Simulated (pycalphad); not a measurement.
Freezing of Cu-Cr alloys with rising Cr

All values are pycalphad results on the COST 507 light-alloy database (1999) (1 atm), not direct measurements. The data set is of 1999 and partly superseded. Amounts are mole fractions of atoms.

Scheil-Gulliver runs (no diffusion in the solid, steps of 4 K) beside full equilibrium.

| alloy | liquidus (K) | Scheil, half solid (K) | Scheil, 80 % solid (K) | Scheil, invariant end (K) | liquid left at that end | equilibrium solidus (K) |
|---|---|---|---|---|---|---|
| Cu-2.39Cr (at.%) | 1402 | at the invariant end | at the invariant end | 1348 | 0.99 | 1348 |
| Cu-4.79Cr (at.%) | 1540 | at the invariant end | at the invariant end | 1348 | 0.97 | 1348 |
| Cu-7.18Cr (at.%) | 1617 | at the invariant end | at the invariant end | 1348 | 0.95 | 1348 |
| Cu-9.58Cr (at.%) | 1666 | at the invariant end | at the invariant end | 1348 | 0.92 | 1348 |
